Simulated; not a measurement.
Dissociation curve of Mo(Cp)2(H)2, C10H12Mo, singlet. The C2–H23 bond (C2 also carries C, C, Mo; H23 carries nothing else) is pulled apart rigidly from the PBE0/def2-SVP, def2 effective core potentials past Kr optimised geometry.

Computed with unrestricted PBE0/def2-SVP, def2 effective core potentials past Kr run with an electronic-structure code.

Relative to R = 1.09 Å, what are the energies at R = 1.13, 1.16, 1.30, 2.27 Å?

1.1 mEh at 1.13 Å, 3.1 mEh at 1.16 Å, 20.8 mEh at 1.30 Å, 169.1 mEh at 2.27 Å.

The unrestricted determinant behind UKS-PBE0 is spin-contaminated at 2.02 to 3.18 Å (<S²> up to 1.0, against 0.00 for a pure singlet).
